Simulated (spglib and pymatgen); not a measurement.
Space group Pnma (No. 62); a = 6.5413 Å, b = 3.9615 Å, c = 7.5495 Å, α = β = γ = 90.00°

| atom | site | symmetry | x | y | z |
|---|---|---|---|---|---|
| Hf | 4c | .m. | 0.0242 | 0.2500 | 0.1918 |
| Ge | 4c | .m. | 0.2370 | 0.7500 | 0.3848 |
| Rh | 4c | .m. | 0.1463 | 0.2500 | 0.5678 |

How many optical modes are there at Γ, of which symmetry, and which show in IR and Raman spectra?

Point group mmm, 12 atoms in the primitive cell, 36 modes. Γ = 6Ag + 3B1g + 6B2g + 3B3g + 3Au + 6B1u + 3B2u + 6B3u. Acoustic: B1u + B2u + B3u. IR active: 5B1u + 2B2u + 5B3u. Raman active: 6Ag + 3B1g + 6B2g + 3B3g. Silent: 3Au. (Labels as in phonopy's character tables, standard setting.)

Coordinates from mp-1102945 of the Materials Project (computed, not measured). Worked out with spglib and pymatgen to 0.01 Å.
